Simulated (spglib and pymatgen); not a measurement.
```cif
data_Ge28Ir12
_chemical_formula_sum 'Ge28 Ir12'
_space_group_name_H-M_alt 'Im-3m'
_space_group_IT_number 229
_space_group_name_Hall '-I 4 2 3'
_cell_length_a 8.70833
_cell_length_b 8.70833
_cell_length_c 8.70833
_cell_angle_alpha 90.000
_cell_angle_beta 90.000
_cell_angle_gamma 90.000
loop_
_atom_site_label
_atom_site_type_symbol
_atom_site_symmetry_multiplicity
_atom_site_Wyckoff_symbol
_atom_site_fract_x
_atom_site_fract_y
_atom_site_fract_z
_atom_site_occupancy
Ge1 Ge 12 d 0.00000 0.25000 0.50000 1
Ge2 Ge 16 f 0.16731 0.16731 0.16731 1
Ir1 Ir 12 e 0.00000 0.00000 0.33955 1
```

Task: Do the factor-group analysis of the Γ-point phonons.

Result: Point group m-3m, 20 atoms in the primitive cell, 60 modes. Γ = 2A1g + A2g + 3Eg + 3T1g + 4T2g + A2u + Eu + 6T1u + 3T2u. Acoustic: T1u. IR active: 5T1u. Raman active: 2A1g + 3Eg + 4T2g. Silent: A2g + 3T1g + A2u + Eu + 3T2u. (Labels as in phonopy's character tables, standard setting.)

Task: Which tensor components does the point group allow?

Result: 
```
Item                                                                                   Result
------------------------  -------------------------------------------------------------------
Point group                                                                              m-3m
Centre of inversion                                                                       yes
Chiral (Sohncke) group                                                                     no
Spontaneous polarisation                                                            forbidden
Dielectric tensor                                       1 independent; non-zero ε11, ε22, ε33
Piezoelectric tensor                                                                 all zero
Elastic tensor            3 independent; non-zero C11, C12, C13, C22, C23, C33, C44, C55, C66
```

(Cartesian frame: a along x, b in the xy plane; Voigt indices.)

Coordinates from mp-505780 of the Materials Project (computed, not measured). Worked out with spglib and pymatgen to 0.01 Å.
